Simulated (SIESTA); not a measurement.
**Converging shifted k-point meshes: CdS (R3m, 2 atoms in the cell)**

```yaml
crystal:
  lattice:
    - [0.00000, 2.89545, 2.89545]
    - [2.89545, 0.00000, 2.89545]
    - [2.89545, 2.89545, 0.00000]
  atoms:
    - { symbol: Cd, position: [0.00498, 0.00498, 0.00498] }
    - { symbol: S, position: [0.25000, 0.25000, 0.25000] }
```

Method: GGA PBE, numerical atomic orbitals TZP, PseudoDojo PBE standard norm-conserving potentials (rewritten from UPF to PSML) (SIESTA 5.4.2).

Base settings: XC.functional = GGA; XC.authors = PBE; potentials = PseudoDojo PBE standard; PAO.BasisSize = TZP; PAO.EnergyShift = 0.01 Ry; MeshCutoff = 300 Ry; kgrid.MonkhorstPack = 7 7 7; OccupationFunction = FD; ElectronicTemperature = 20 meV; MaxSCFIterations = 150.

Shifted meshes do not hold Γ, so a gap read on them misses any band edge there.

Only quantities that move along the ladder and can be compared are tabulated.

The starting cell has typed, rounded lattice constants, without a prior relaxation at this level. Its lattice was rescaled by up to half a per cent. One atom was moved a little off its site on purpose. Values carry the incompleteness of an atom-centred basis.

| kgrid.MonkhorstPack | free energy less the last step's (meV/atom) | largest difference of a force vector from the last step's (eV/Å) | gap on the mesh (eV) |
|---|---|---|---|
| 2 2 2 shifted by 0.5 0.5 0.5 | 0.77 | 0.564 | 3.410 |
| 3 3 3 shifted by 0.5 0.5 0.5 | -1.83 | 0.096 | 2.718 |
| 4 4 4 shifted by 0.5 0.5 0.5 | -0.58 | 0.023 | 2.291 |
| 5 5 5 shifted by 0.5 0.5 0.5 | -0.17 | 0.006 | 2.029 |
| 6 6 6 shifted by 0.5 0.5 0.5 | -0.05 | 0.002 | 1.859 |
| 7 7 7 shifted by 0.5 0.5 0.5 | -0.02 | 0.000 | 1.742 |
| 8 8 8 shifted by 0.5 0.5 0.5 | 0.00 | 0.000 | 1.659 |
| 9 9 9 shifted by 0.5 0.5 0.5 | 0.00 | 0.000 | 1.598 |
| 10 10 10 shifted by 0.5 0.5 0.5 | 0.00 | 0.000 | 1.551 |
| 12 12 12 shifted by 0.5 0.5 0.5 | 0.00 | 0.000 | 1.487 |
| 13 13 13 shifted by 0.5 0.5 0.5 | 0.00 | 0.000 | 1.464 |
| 14 14 14 shifted by 0.5 0.5 0.5 | 0.00 | 0.000 | 1.446 |
| 16 16 16 shifted by 0.5 0.5 0.5 | 0.00 | 0.000 | 1.418 |
| 17 17 17 shifted by 0.5 0.5 0.5 | 0.00 | 0.000 | 1.407 |
| 19 19 19 shifted by 0.5 0.5 0.5 | 0.00 | 0.000 | 1.390 |
| 21 21 21 shifted by 0.5 0.5 0.5 | 0.00 | 0.000 | 1.378 |

Coarsest kgrid.MonkhorstPack that holds the free energy within 0.5 meV/atom of the last step, with all finer ones: 5 5 5 shifted by 0.5 0.5 0.5; the step before is off by 0.58 meV/atom.

Coarsest kgrid.MonkhorstPack that holds the forces within 0.02 eV/Å of the last step, with all finer ones: 5 5 5 shifted by 0.5 0.5 0.5; the step before is off by 0.023 eV/Å.
